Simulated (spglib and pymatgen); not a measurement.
The cell below is in an arbitrary setting: basis, origin, orientation and order of atoms are not standard.

```yaml
crystal:
  lattice:
    - [0.00000, 11.53109, 0.00000]
    - [-5.95557, 0.00000, 0.00000]
    - [-5.95557, 0.00000, 3.40556]
  atoms:
    - { symbol: B, position: [0.42359, 0.35807, 0.77609] }
    - { symbol: B, position: [0.04265, 0.31057, 0.77609] }
    - { symbol: B, position: [0.27944, 0.44668, 0.77609] }
    - { symbol: B, position: [0.04844, 0.61671, 0.77609] }
    - { symbol: B, position: [0.68680, 0.94668, 0.77609] }
    - { symbol: B, position: [0.91780, 0.11671, 0.77609] }
    - { symbol: B, position: [0.92359, 0.81057, 0.77609] }
    - { symbol: B, position: [0.77944, 0.72196, 0.77609] }
    - { symbol: B, position: [0.18680, 0.22196, 0.77609] }
    - { symbol: B, position: [0.54844, 0.55193, 0.77609] }
    - { symbol: B, position: [0.76546, 0.19555, 0.77609] }
    - { symbol: B, position: [0.41780, 0.05193, 0.77609] }
    - { symbol: B, position: [0.54265, 0.85807, 0.77609] }
    - { symbol: B, position: [0.70078, 0.47309, 0.77609] }
    - { symbol: B, position: [0.20078, 0.69555, 0.77609] }
    - { symbol: B, position: [0.26546, 0.97309, 0.77609] }
    - { symbol: Mn, position: [0.31931, 0.70289, 0.27609] }
    - { symbol: Mn, position: [0.81931, 0.46575, 0.27609] }
    - { symbol: Mn, position: [0.64693, 0.20289, 0.27609] }
    - { symbol: Mn, position: [0.14693, 0.96575, 0.27609] }
    - { symbol: Tb, position: [0.58276, 0.70773, 0.27609] }
    - { symbol: Tb, position: [0.38348, 0.20773, 0.27609] }
    - { symbol: Tb, position: [0.08276, 0.46091, 0.27609] }
    - { symbol: Tb, position: [0.88348, 0.96091, 0.27609] }
```

### Question
Determine the space group and list the independent atoms.

### Answer
Orthorhombic, point group mmm, Pearson symbol oP24; the primitive cell holds 24 atoms. Sites, in one of the equivalent choices of origin:

Space group Pbam (No. 55); a = 5.9556 Å, b = 11.5311 Å, c = 3.4056 Å, α = 90.00°, β = 90.00°, γ = 90.00°

| atom | site | symmetry | x | y | z |
|---|---|---|---|---|---|
| Tb | 4g | ..m | 0.1266 | 0.1504 | 0.0000 |
| Mn | 4g | ..m | 0.1314 | 0.4138 | 0.0000 |
| B | 4h | ..m | 0.2824 | 0.3153 | 0.5000 |
| B | 4h | ..m | 0.3612 | 0.4677 | 0.5000 |
| B | 4h | ..m | 0.3876 | 0.0463 | 0.5000 |
| B | 4h | ..m | 0.4762 | 0.1905 | 0.5000 |

Coordinates from mp-1191670 of the Materials Project (computed, not measured). By spglib and pymatgen, symprec 0.01 Å.
